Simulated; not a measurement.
**The gap of SrTlBr3 (cubic perovskite) (Pm-3m): a ladder of methods and an error budget**

Wanted: the gap of SrTlBr3 (cubic perovskite) (Pm-3m) by functionals, hybrids and G0W0, carried to the basis limit, with what remains uncertain.

Method: density functionals, hybrids, G0W0, plane waves, PAW.

### 1. The structure

The structure is cubic, space group Pm-3m (No. 221). The conventional cell has a = 5.004 Å, b = 5.004 Å, c = 5.004 Å, α = 90.00°, β = 90.00°, γ = 90.00°. Nearest to Tl lie 12 Br at 3.54 Å. Nearest to Sr lie 6 Br at 2.50 Å. Nearest to Br lie 2 Sr at 2.50 Å. It derives from SrTlF3. Farther neighbours and most contacts between anions are not listed.

The start is a generated structure, not a measured one. Spin-orbit coupling is left out unless a step names it. The default PAW set here is soft_2. Its files were made with PBE.

### 2. Relaxing the structure

A relaxation at this level of theory: leftover forces would pass straight into the levels.

This step: DFT, PBE-D3(BJ), plane waves, PAW.

File input.yaml:

```yaml
crystal:
  lattice:
    - [5.0038754598, 0.0, 0.0]
    - [0.0, 5.0038754598, 0.0]
    - [0.0, 0.0, 5.0038754598]
  atoms:
    - { symbol: Tl, position: [0.0, 0.0, 0.0] }
    - { symbol: Sr, position: [0.5, 0.5, 0.5] }
    - { symbol: Br, position: [0.5, 0.5, 0.0] }
    - { symbol: Br, position: [0.5, 0.0, 0.5] }
    - { symbol: Br, position: [0.0, 0.5, 0.5] }
kpoints:
  mp_grid: { grid: [4, 4, 4] }
hamiltonian:
  xc: pbe
  dispersion: d3bj
scf:
  occupations: { method: fermi_dirac, width: 0.02 }
relax:
  f_tol: 0.01
  max_steps: 100
  cell: {}
```

Launch:

```sh
$ dft run input.yaml --threads 4 --pin off --max-ram 17510MiB --backend cpu --events-out ev --progress --plain --runs-dir out
```

Numbers of over 12 decimals in the logs are rounded to 6 here.

Log:

```text
Engine: dft, aarch64-unknown-linux-gnu
Pseudopotentials: kind: paw
Pseudopotential: Tl, paw, valence charge 13, recommended cutoff 420 eV (normal), Tl.paw
Pseudopotential: Sr, paw, valence charge 10, recommended cutoff 420 eV (normal), Sr.paw
Pseudopotential: Br, paw, valence charge 7, recommended cutoff 420 eV (normal), Br.paw
Functional definition: PBE
  parameter kappa = 0.804
  parameter beta = 0.066725
  exchange = pbe_x(kappa = kappa, mu = beta*pi^2/3)
  correlation = pbe_c(beta = beta)
Crystal: 5 atoms, lattice volume = 125.291 Å³
Basis set: ecut = 420 eV, 2469 PW (Γ), exchange–correlation on 72×72×72 points (8 copies of the dense FFT grid, shifted against one another)
Bands: 27, of which v1, the nominal top of the filled ones, is band 22 counted from 1 (21 counted from 0)
Symmetry: 48 space group operations
Space group: Pm-3m (ITA 221), of the structure as read, at distance tolerance 5.0e-5 Å
k-points: 10 of 64
Non-local potential: Tl, projectors of the file, l = 0: 2, l = 1: 2, l = 2: 2, l = 3: 1
Non-local potential: Sr, projectors of the file, l = 0: 3, l = 1: 2, l = 2: 2
Non-local potential: Br, projectors of the file, l = 0: 2, l = 1: 2, l = 2: 2
PAW form: soft (Blöchl's): semilocal exchange-correlation on the pseudo side does not see the compensation charge
PAW one-centre angular grid: Tl, 590 points (default); XC on 64 Gauss nodes
PAW one-centre angular grid: Sr, 110 points (default); XC on 64 Gauss nodes
PAW one-centre angular grid: Br, 110 points (default); XC on 64 Gauss nodes
Initial density: superposition of atomic densities (neutral atoms: chi_scale 0, normalization atom), corrected by the library's trained network
Initial wavefunctions: pseudopotential atomic-orbital guess
Functional: x = pbe(κ = 0.804, μ = 0.219515), c = pbe(β = 0.066725)
SCF iter   1: F=—  HF=-23342.175449 eV  |F-HF|=—  |Δ(HF+E_count)|=         —  Δρ=1.20e-3  dr2=1.99e-3  ethr=1.77e-3  ⟨swp⟩=10.4  Hψ=1695  notcnv=0
preconditioner: auto → Resta (q_TF=auto, 2.292 Å⁻¹)  ε∞=3.9  [insulator: Δε(μ)=2.896 eV  Ē_g=12.634 eV  σ=0.020 eV  W_gap=1.00  n_scr=26 (ndim 8)  ℏωp=21.5 eV  f_vac=0.002  D(μ)=0.00/eV (n_scr^D=0)  ε∞_Penn≈3.9]
SCF iter   2: F=—  HF=-23342.176079 eV  |F-HF|=—  |Δ(HF+E_count)|=   6.31e-4  Δρ=7.74e-4  dr2=9.35e-4  ethr=4.51e-6  ⟨swp⟩=2.9  Hψ=674  notcnv=0  defer=8
SCF iter   3: F=—  HF=-23342.175894 eV  |F-HF|=—  |Δ(HF+E_count)|=   1.86e-4  Δρ=1.83e-4  dr2=5.27e-5  ethr=2.13e-6  ⟨swp⟩=2.9  Hψ=492  notcnv=0  defer=9
SCF iter   4: F=—  HF=-23342.175965 eV  |F-HF|=—  |Δ(HF+E_count)|=   7.10e-5  Δρ=7.71e-5  dr2=8.74e-6  ethr=1.20e-7  ⟨swp⟩=2.1  Hψ=437  notcnv=0  defer=9
[...]
relax step   5: F+E_penalty+E_count = -23346.74329491 eV  Δ(F+E_penalty+E_count) = -2.023e-2 eV  max|allowed force component| = 1.236e-30 eV/Å  Δτ_max = 0.0000 Å  P = +0.405 GPa  Ω = 192.961 Å³  energy of the carried Pulay correction = -7.336e-3 eV  (5 SCF iters, dr2 threshold 5.00e-7 eV, accepted)
[...]
relax step  10: F+E_penalty+E_count = -23346.81602634 eV  Δ(F+E_penalty+E_count) = -3.781e-4 eV  max|allowed force component| = 8.546e-31 eV/Å  Δτ_max = 0.0000 Å  P = +0.002 GPa  Ω = 201.048 Å³  stress off target by 1.64e-3 GPa  SCF on the basis re-selected at this cell (its energy is not comparable with the rows above)  (5 SCF iters)
basis re-selected at this cell: Δ(F+E_penalty+E_count) = -3.781e-4 eV, ΔP = -0.001 GPa vs the last step (what re-selecting the basis moved, of the pressure what is left beyond the Pulay correction that the steps carried, after the strain that the cell walked since its last selection, with what the two solves' SCF thresholds leave and, on support functions, any second-order correction that the steps lacked; it is no m [...]
SCF converged after 5 iterations
Free energy (F): -23346.816026 eV
Harris-Foulkes:  -23346.816026 eV  (|F-HF|=7.28e-11)
Internal energy: -23346.816026 eV  (E = F + TS)
E sigma→0 (E₀):  -23346.816026 eV
Fermi energy:    3.412593 eV
--- Per-component energies (eV) ---
  E_band       = -278.541856
  E_kinetic    = 977.999487
  E_local      = -2776.163642  (includes V_loc(G=0)·N_el)
  E_nonlocal   = 731.260598
  E_hartree    = 874.202473
  E_xc         = -1198.862787
  E_vxc        = -615.757097  (∫ρ·V_xc dr)
  E_paw        = -19596.240950  (= ΣΔE_a)
  E_vpaw       = -344.286273  (= ΣTr[D̂ρ^β])
  E_aug_tail   = 0.000032  (compensation charges beyond the density's cutoff)
  E_ewald      = -2357.767469
  E_disp       = -1.243769  (pairwise vdW)
  E_smearing   = -0.000000  (= −TS)
  E_closure    = 0.000000  (closes the sum)
  Σ components = -23346.816026   (vs F -23346.816026, Δ=0.00e0)
--- Forces (eV/Å), atoms counted from 1 ---
  atom   1  Tl     0.00000000     0.00000000     0.00000000
  atom   2  Sr     0.00000000    -0.00000000     0.00000000
  atom   3  Br     0.00000000    -0.00000000    -0.00000000
  atom   4  Br    -0.00000000     0.00000000     0.00000000
  atom   5  Br     0.00000000    -0.00000000    -0.00000000
  max |Σ_I F_I| component: 1.22e-30 eV/Å
--- Stress (GPa, compression-positive) ---
        0.001639       0.000000      -0.000000
        0.000000       0.001639       0.000000
       -0.000000       0.000000       0.001639
  P = ⅓ Tr σ = 0.0016 GPa (0.016 kbar)
--- Relaxed structure (8 steps of the walk, 8 accepted, 2 SCFs on fresh bases) ---
  F+E_penalty+E_count = -23346.81602634 eV   max|allowed force component| = 8.546e-31 eV/Å   (the final SCF, on the basis selected at the relaxed cell)
  cell:  # Å, volume = 201.0479 Å³
    - [5.858231, 0, 0]
    - [0, 5.858231, 0.0]
    - [0, 0.0, 5.858231]
  atoms:
    - { symbol: Tl, position: [0, 0, 0] }
    - { symbol: Sr, position: [0.5, 0.5, 0.5] }
    - { symbol: Br, position: [0.5, 0.5, 0] }
    - { symbol: Br, position: [0.5, 0, 0.5] }
    - { symbol: Br, position: [0, 0.5, 0.5] }
```

The job ended after 5.9 s (4 threads of Arm Neoverse V2, shared host; peak memory 0.5 GiB; 21 s of CPU time).

The steps of the relaxation:

```
step  energy less that of the first step (eV)  largest force component (eV/Å)  pressure (GPa)  volume (Å³)
   1                                   0.0000                          0.0000           28.82       125.29
   2                                  -2.5562                          0.0000           16.33       144.52
   3                                  -4.0001                          0.0000            7.92       165.63
   4                                  -4.5471                          0.0000            1.11       188.59
   5                                  -4.5673                          0.0000            0.41       192.96
   6                                  -4.5705                          0.0000            0.00       195.66
  7*                                  -4.6303                          0.0000            0.59       195.66
   8                                  -4.6394                          0.0000            0.11       200.01
   9                                  -4.6397                          0.0000            0.00       201.05
 10*                                  -4.6401                          0.0000            0.00       201.05
```

Relaxation steps marked * repeat the geometry before them on a plane-wave basis chosen anew for their cell, so energy and pressure can jump there.

The run keeps the 48 symmetry operations that it works with, so distortions that break them were not tested.

```
     cell as run  before  after   change
           a (Å)   5.004  5.858  +17.1 %
           b (Å)   5.004  5.858  +17.1 %
           c (Å)   5.004  5.858  +17.1 %
volume (Å³/atom)   25.06  40.21  +60.5 %
```

### 3. PBE bands

The cheap functional maps the bands first; the places of the edges decide which points the dearer methods must see.

This step: DFT, PBE, plane waves, PAW.

File input.yaml:

```yaml
crystal:
  lattice:
    - [5.8582312201, 0.0, 0.0]
    - [0.0, 5.8582312201, 0.0]
    - [0.0, 0.0, 5.8582312201]
  atoms:
    - { symbol: Tl, position: [0.0, 0.0, 0.0] }
    - { symbol: Sr, position: [0.5, 0.5, 0.5] }
    - { symbol: Br, position: [0.5, 0.5, 0.0] }
    - { symbol: Br, position: [0.5, 0.0, 0.5] }
    - { symbol: Br, position: [0.0, 0.5, 0.5] }
kpoints:
  mp_grid: { grid: [4, 4, 4] }
  band_path:
    path:
      - [[0.0, 0.0, 0.0], [0.0, 0.5, 0.0], [0.5, 0.5, 0.0], [0.0, 0.0, 0.0], [0.5, 0.5, 0.5], [0.0, 0.5, 0.0]]
      - [[0.5, 0.5, 0.5], [0.5, 0.5, 0.0]]
    npoints: 10
hamiltonian:
  xc: pbe
scf:
  occupations: { method: fermi_dirac, width: 0.02 }
  n_extra_bands: 5
output:
  eigenvalues: true
  forces: true
  stress: true
  write_density: true
  write_potential: true
  elf: true
  volumetric_format: npy
```

Log:

```text
[...]
Crystal: 5 atoms, lattice volume = 201.048 Å³
Basis set: ecut = 420 eV, 3887 PW (Γ), exchange–correlation on 80×80×80 points (8 copies of the dense FFT grid, shifted against one another)
Bands: 27, of which v1, the nominal top of the filled ones, is band 22 counted from 1 (21 counted from 0)
Symmetry: 48 space group operations
[...]
k-points: 10 of 64
[...]
SCF iter   1: F=—  HF=-23345.571185 eV  |F-HF|=—  |Δ(HF+E_count)|=         —  Δρ=6.98e-4  dr2=2.75e-3  ethr=1.77e-3  ⟨swp⟩=10.7  Hψ=1642  notcnv=0
[...]
SCF iter   6: F=-23345.572257 eV  HF=-23345.572257 eV  |F-HF|=2.20e-8  |Δ(HF+E_count)|=   2.22e-7  Δρ=1.65e-6  dr2=7.58e-9  ethr=2.27e-10  ⟨swp⟩=16.1  Hψ=2316  notcnv=0
SCF 1 converged in 6 iterations: F = -23345.572257 eV  dr2 = 7.58e-9
[...]
NSCF: frozen V_eff on 62 k-points
SCF converged after 6 iterations
Free energy (F): -23345.572257 eV
[...]
Internal energy: -23345.572257 eV  (E = F + TS)
E sigma→0 (E₀):  -23345.572257 eV
Fermi energy:    3.412577 eV
[...]
--- Stress (GPa, compression-positive) ---
        1.056245       0.000000       0.000000
       -0.000000       1.056245       0.000000
        0.000000       0.000000       1.056245
  P = ⅓ Tr σ = 1.0562 GPa (10.562 kbar)
--- Band table (eV; the first three rows and the last of 10) ---
  k-point 0: bands = [... 18 lower, 1.3169, 1.5258, 1.5258, 1.5258, 6.4275, 6.4275, 6.4275, 7.1399, ... 1 higher]
  k-point 1: bands = [... 18 lower, 1.2405, 1.2676, 1.4888, 1.4888, 5.5503, 6.1885, 6.1885, 7.1939, ... 1 higher]
  k-point 2: bands = [... 18 lower, 1.2138, 1.2200, 1.4904, 1.4904, 4.9894, 6.0095, 6.0095, 7.2519, ... 1 higher]
  k-point 9: bands = [... 18 lower, 0.4044, 1.8090, 1.8090, 1.8090, 6.3030, 6.3030, 6.3030, 8.8717, ... 1 higher]
```

Elapsed: 2.4 s, on 4 threads; peak memory 0.51 GiB; 9 s of CPU time.

Reading the cycles: dr2 is the Hartree energy of the density residual (eV), the measure of convergence; HF is the Harris–Foulkes estimate of the energy, which meets the free energy F at convergence.

Numbers from this step:

| Quantity | Value |
| --- | --- |
| pressure | 1.056 GPa |
| filled bands | 22 |
| gap | 3.180 eV |
| valence top at | R |
| conduction bottom at | X |
| least direct gap | 3.499 eV |

The gap is indirect, with the least direct gap 0.32 eV higher.

Electronic bands along the path, in eV, zero at the top of the highest nominally filled band:

```
    point  band 19  band 20  band 21  band 22  band 23  band 24  band 25  band 26
        Γ    -0.49    -0.28    -0.28    -0.28     4.62     4.62     4.62     5.33
  halfway    -0.57    -0.54    -0.32    -0.32     3.74     4.38     4.38     5.38
        X    -0.60    -0.59    -0.32    -0.32     3.18     4.20     4.20     5.44
  halfway    -0.73    -0.66    -0.49    -0.22     3.55     3.99     4.05     5.97
        M    -0.83    -0.79    -0.79     0.00     3.80     3.93     3.93     6.69
  halfway    -0.65    -0.55    -0.45    -0.30     3.63     4.17     4.20     5.95
        Γ    -0.49    -0.28    -0.28    -0.28     4.62     4.62     4.62     5.33
  halfway    -0.89    -0.33    -0.33    -0.26     3.47     4.29     4.29     6.33
        R    -1.40     0.00     0.00     0.00     4.49     4.49     4.49     7.06
  halfway    -1.09    -0.30    -0.30    -0.17     3.81     3.83     4.37     6.35
        X    -0.60    -0.59    -0.32    -0.32     3.18     4.20     4.20     5.44
jump to R    -1.40     0.00     0.00     0.00     4.49     4.49     4.49     7.06
  halfway    -1.18    -0.23    -0.23     0.00     4.14     4.16     4.16     6.95
        M    -0.83    -0.79    -0.79     0.00     3.80     3.93     3.93     6.69
```

Valence density in the ac plane at fractional y = 0.500, with atoms of Sr and Br within 0.2 Å of it. It is the smooth field of the valence electrons, not physical close to the nuclei.

Values in e/Å³, 16 rows by 16 columns, each cell a mean:
```
0.0 0.0 0.0 0.0 0.2 0.5 1.1 0.8 0.6 1.1 0.8 0.3 0.1 0.0 0.0 0.0
0.0 0.0 0.0 0.0 0.1 0.3 0.8 1.1 1.1 1.0 0.5 0.2 0.1 0.0 0.0 0.0
0.0 0.0 0.0 0.0 0.1 0.2 0.3 0.6 0.6 0.5 0.2 0.1 0.0 0.0 0.0 0.0
0.1 0.1 0.1 0.0 0.0 0.1 0.1 0.2 0.3 0.2 0.1 0.1 0.0 0.0 0.1 0.1
0.3 0.3 0.2 0.1 0.0 0.1 0.1 0.3 0.3 0.2 0.1 0.1 0.1 0.1 0.2 0.3
0.9 0.7 0.4 0.2 0.1 0.2 0.5 1.1 1.3 0.8 0.3 0.1 0.1 0.2 0.5 0.8
0.9 1.1 0.7 0.3 0.2 0.4 1.4 2.4 2.5 2.0 0.8 0.2 0.2 0.5 1.0 1.1
0.2 0.9 0.9 0.4 0.2 0.6 2.0 2.3 1.7 2.5 1.3 0.3 0.3 0.6 1.1 0.6
0.6 1.1 0.9 0.4 0.2 0.5 1.8 2.6 2.3 2.4 1.1 0.3 0.2 0.6 1.1 0.8
1.1 1.0 0.5 0.2 0.1 0.2 0.9 1.8 2.0 1.4 0.5 0.1 0.1 0.3 0.8 1.1
0.6 0.4 0.2 0.1 0.1 0.1 0.2 0.5 0.6 0.4 0.2 0.1 0.1 0.2 0.3 0.5
0.2 0.1 0.1 0.1 0.0 0.1 0.1 0.2 0.2 0.2 0.1 0.0 0.0 0.1 0.1 0.2
0.1 0.0 0.0 0.0 0.1 0.1 0.2 0.4 0.4 0.3 0.2 0.1 0.0 0.0 0.0 0.0
0.0 0.0 0.0 0.0 0.1 0.2 0.5 0.9 0.9 0.7 0.4 0.2 0.1 0.0 0.0 0.0
0.0 0.0 0.0 0.0 0.1 0.4 1.0 1.1 0.9 1.1 0.7 0.3 0.1 0.0 0.0 0.0
0.0 0.0 0.0 0.1 0.2 0.6 1.1 0.6 0.2 0.9 0.9 0.3 0.1 0.0 0.0 0.0
```
Columns run along a (5.9 Å), rows up along c (5.9 Å). Atoms in or near the plane, at fractional coordinates: Sr at (0.50, 0.50), Br at (0.50, 0.00), Br at (0.00, 0.50).

ELF in the ac plane at fractional y = 0.500, with atoms of Sr and Br within 0.2 Å of it. It is the smooth field of the valence electrons, not physical close to the nuclei.

Ten even steps from '0' (0.00) to '9' (0.86), each cell a mean:
```
0004899205996200
0002699989984000
2100368999851002
6520023444310146
9873001232001589
9996116898403899
4897149879824995
0497269417934980
0597259648824992
8996138999613899
9984003564102699
8741001221100368
4310146777630024
0001489999972000
0003799548985100
0004898004996200
```
Columns run along a (5.9 Å), rows up along c (5.9 Å). Atoms in or near the plane, at fractional coordinates: Sr at (0.50, 0.50), Br at (0.50, 0.00), Br at (0.00, 0.50).

### 4. PBE+SOC

Spin-orbit coupling can split or shift the edges; a non-collinear run measures by how much.

This step: DFT, PBE with spin-orbit coupling, plane waves, PAW.

input.yaml, the sections that differ from step 3:

```yaml
kpoints:
  mp_grid: { grid: [4, 4, 4] }
  band_path:
    path: [[0.0, 0.0, 0.0], [0.0, 0.5, 0.0], [0.5, 0.5, 0.0], [0.5, 0.5, 0.5]]
    npoints: 1
scf:
  occupations: { method: fixed }
  n_extra_bands: 10
magnetization:
  noncollinear: true
  spin_orbit: true
output:
  eigenvalues: true
  forces: true
  stress: true
# crystal, hamiltonian: as in step 3
```

Log:

```text
[...]
non-collinear run that drives no moment, with spin-orbit: no starting moment large enough to seed its density (crystal.atoms[].spin), no starting occupations that ask for one, no magnetisation constraint and no magnetic field, so the semilocal B_xc is pinned to zero
Crystal: 5 atoms, lattice volume = 201.048 Å³
[...]
k-point 0: bands = [... 40 lower, 1.6819, 1.6819, 1.6819, 1.6819, 5.2887, 5.2887, 6.8443, 6.8443, ... 6 higher]
  k-point 1: bands = [... 40 lower, 1.4836, 1.4836, 1.6488, 1.6488, 4.9267, 4.9267, 6.1107, 6.1107, ... 6 higher]
  k-point 2: bands = [... 40 lower, 1.4696, 1.4696, 1.6469, 1.6469, 4.5634, 4.5634, 5.7575, 5.7575, ... 6 higher]
  k-point 9: bands = [... 40 lower, 1.8932, 1.8932, 1.8932, 1.8932, 5.2942, 5.2942, 6.6546, 6.6546, ... 6 higher]
[key lines of the parts left out:]
SCF converged after 8 iterations
Magnetization: |M| = 0.0000 μB,  M = (+0.0000, +0.0000, +0.0000) μB
Free energy (F): -23382.889008 eV
Fermi energy:    1.893201 eV
P = ⅓ Tr σ = 1.0314 GPa (10.314 kbar)
```

It took 7.2 s on 4 threads; peak memory 0.99 GiB; 28 s of CPU time.

Numbers from this step:

```
pressure             : 1.031 GPa
gap                  : 2.670 eV
valence top at       : R
conduction bottom at : X
least direct gap     : 2.917 eV
```

The gap stands −0.51 eV against PBE.

### 5. r2SCAN

r2SCAN sits between gradient functionals and hybrids in what it does to gaps, at little more than semilocal cost.

This step: DFT, r2SCAN, plane waves, PAW.

input.yaml: that of step 4 with these lines changed.

```diff
@@ -17,9 +17,6 @@
 hamiltonian:
-  xc: pbe
+  xc: r2scan
 scf:
   occupations: { method: fixed }
-  n_extra_bands: 10
-magnetization:
-  noncollinear: true
-  spin_orbit: true
+  n_extra_bands: 5
 output:
@@ -28 +25,5 @@
   stress: true
+  write_density: true
+  write_potential: true
+  elf: true
+  volumetric_format: npy
```

Log:

```text
[...]
Crystal: 5 atoms, lattice volume = 201.048 Å³
Basis set: ecut = 500 eV, 5137 PW (Γ), exchange–correlation on 180×180×180 points (64 copies of the dense FFT grid, shifted against one another)
Bands: 27, of which v1, the nominal top of the filled ones, is band 22 counted from 1 (21 counted from 0)
Symmetry: 48 space group operations
[...]
k-points: 10 of 64
[...]
k-point 0: bands = [... 18 lower, 0.9179, 1.1369, 1.1369, 1.1369, 6.5222, 6.5222, 6.5222, 7.3233, ... 1 higher]
  k-point 1: bands = [... 18 lower, 0.8584, 0.8688, 1.0978, 1.0978, 5.6282, 6.2765, 6.2765, 7.3814, ... 1 higher]
  k-point 2: bands = [... 18 lower, 0.8213, 0.8262, 1.0964, 1.0964, 5.0560, 6.0920, 6.0920, 7.4442, ... 1 higher]
  k-point 9: bands = [... 18 lower, 0.0205, 1.4222, 1.4222, 1.4222, 6.3771, 6.3771, 6.3771, 9.1285, ... 1 higher]
[key lines of the parts left out:]
SCF converged after 6 iterations
Free energy (F): -23400.868161 eV
Fermi energy:    1.422240 eV
P = ⅓ Tr σ = 0.5011 GPa (5.011 kbar)
```

The job ended after 2.9 s (4 threads; peak memory 0.88 GiB; 11 s of CPU time).

Numbers from this step:

```yaml
pressure: 0.5011 GPa
gap: 3.634 eV
valence_top_at: R
conduction_bottom_at: X
least_direct_gap: 3.960 eV
```

The gap stands +0.45 eV against PBE.

(Part 1 of 2 ends here.)

[Paths, hosts, dates, memory and timing lines, banners, echoed tables and standing remarks are left out of the program output.]

[Logs are printed without paths, hosts, clocks, repeated set-up lines and the standing remarks that a program may print on its own settings, such as how far it seeks lower states.]

[Runs of the session that timed out or met a known fault of the program may be left out.]

[Cells called generated may have been cut or substituted from an entry of the Crystallography Open Database or the Materials Project.]

[Hosts, paths, dates, database ids (printed as entryN), source tags and the programs' standing remarks are cut or masked in the printed files.]
